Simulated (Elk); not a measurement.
Input and output of a self-consistent single point for MgBr2 (P-3m1, 3 atoms in the cell) (Elk).

Method of the run: LDA (PW92), spin-orbit coupling in second variation, all-electron FP-LAPW, Elk's shipped species files, default APW+lo basis (Elk).

```yaml
crystal:
  lattice:
    - [3.76142, 0.00000, 0.00000]
    - [-1.88071, 3.25748, 0.00000]
    - [0.00000, 0.00000, 6.24251]
  atoms:
    - { symbol: Mg, position: [0.00000, 0.00000, 0.00000] }
    - { symbol: Br, position: [0.33333, 0.66667, 0.23348] }
    - { symbol: Br, position: [0.66667, 0.33333, 0.76652] }
```

Reference input (self-consistent single point, DFT, LDA (PW92), all-electron FP-LAPW, Elk's shipped species files, default APW+lo basis): stype = 0; swidth = 0.0001 Ha; ngridk = 10 10 6; maxscl = 100. This run's input differs from it in these lines:

```diff
@@ -2,2 +2,11 @@
   0
+
+spinorb
+  .true.
+
+lmaxi
+  3
+
+nempty
+  10
```

Output (repeated stretches shortened):

```
│ Self-consistent loop started │
│ Loop number : 1 │
 total energy                :     -5415.38699082
 total moment                :  -0.6259761196E-20 -0.1029255630E-19 -0.9459286170E-24
│ Loop number : 2 │
 total energy                :     -5415.28780590
 total moment                :   0.1492444097E-18  0.2661437562E-18  0.7153607359E-24
RMS change in Kohn-Sham potential (target) :   0.4903673405E-01 (  0.1000000000E-05)
Absolute change in total energy (target)   :   0.9918492286E-01 (  0.1000000000E-03)
│ Loop number : 3 │
 total energy                :     -5414.27806097
   [... lines left out ...]
 total energy                :     -5406.42259378
 total moment                :   0.1803206165E-16  0.3168357830E-16  0.4470768256E-23
RMS change in Kohn-Sham potential (target) :   0.9931742302E-07 (  0.1000000000E-05)
Absolute change in total energy (target)   :   0.3279089951E-03 (  0.1000000000E-03)
│ Loop number : 14 │
 total energy                :     -5406.42259606
 total moment                :   0.1801836926E-16  0.3162802895E-16  0.1384349387E-23
RMS change in Kohn-Sham potential (target) :   0.2653468820E-07 (  0.1000000000E-05)
Absolute change in total energy (target)   :   0.7970266688E-04 (  0.1000000000E-03)
Convergence targets achieved

│ Loop number : 15 │

Energies :
 Fermi                       :     0.451848652673E-01
 xc effective B-field        :    -0.674641340936E-09
 external B-field            :      0.00000000000
 total energy                :     -5406.42259809
 (external B-field energy excluded from total)

Density of states at Fermi energy :   0.7965765733E-05
 (states/Hartree/unit cell)

Estimated indirect band gap :   0.1540672490
 from k-point      1 to k-point      1
Estimated direct band gap   :   0.1540672490
 at k-point      1

Charges :
 core                        :    38.00000000
 valence                     :    44.00000000
 interstitial                :    4.397399555
 muffin-tins (core leakage)
  species :    1 (Mg)
   atom    1                 :    10.49450111     (  0.6661338148E-15)
  species :    2 (Br)
   [... lines left out ...]
  species :    2 (Br)
   atom    1                 :  -0.2441049369E-19  0.2152030477E-19   0.000000000
   atom    2                 :  -0.2441049369E-19  0.2152030477E-19   0.000000000
 total in muffin-tins        :  -0.4883750503E-19  0.4307610434E-19  0.4220752859E-24
 total moment                :   0.1799204905E-16  0.3172122818E-16  0.2952176543E-23

│ Self-consistent loop stopped │
```

The run converged in 15 iterations. The count includes the last loop, which Elk runs after its targets are met. Against the reference run the gap on the mesh goes from 4.338 to 4.192 eV.

The starting cell comes from a database of computed structures (which also holds hypothetical and non-ambient phases and stackings), without a prior relaxation at this level. Its lattice was rescaled by a random factor within 2.5 % of one. Values depend on the basis (sphere radii, cutoffs, local orbitals), which need not be converged.

Cost on one core of a shared machine: roughly 2 min.
